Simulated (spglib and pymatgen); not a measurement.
Space group I4/mcm (No. 140); a = 7.9867 Å, b = 7.9867 Å, c = 11.7099 Å, α = 90.00°, β = 90.00°, γ = 90.00°

```
atom  site  symmetry       x       y       z
----  ----  --------  ------  ------  ------
Nd      4a       422  0.0000  0.0000  0.2500
Ga     16l       ..m  0.1799  0.3201  0.1262
Co     16k       m..  0.1981  0.0612  0.0000
Co     16l       ..m  0.3867  0.1133  0.1740
Co      4d      m.mm  0.0000  0.5000  0.0000
```

Problem. List the strongest reflections for Co Kα radiation (λ = 1.79026 Å).

Solution. Simulated powder pattern, Co Kα, λ = 1.79026 Å (kinematic, ideal powder, no thermal factors, no anomalous dispersion; the 30 strongest lines at most, above 1 %, up to 2θ = 90°):

```csv
2θ (°),I/Imax (%),hkl
31.49,13,(202)
36.96,13,(220)
40.29,39,(114)
41.21,29,(222)
41.52,27,(310)
44.56,61,(204)
45.41,100,(312)
54.39,45,(215)
54.60,10,(006)
55.37,61,(323)
55.82,10,(314)
55.86,61,(411)
56.78,13,(330)
58.06,15,(116)
59.93,11,(332)
60.16,9.4,(420)
65.73,20,(404)
67.77,5.8,(226)
68.85,11,(334)
69.71,7.3,(510)
70.85,7.5,(316)
71.91,8.7,(424)
72.54,8.6,(512)
75.40,7.2,(008)
78.69,8.1,(440)
79.79,6.1,(406)
80.80,8.4,(514)
81.62,6.2,(530)
82.70,9.9,(336)
89.99,16,(417)
```

The structure is the DFT-relaxed one (GGA, GGA+U or r2SCAN) of Materials Project entry mp-1193230. Analysis: spglib and pymatgen, 0.01 Å.
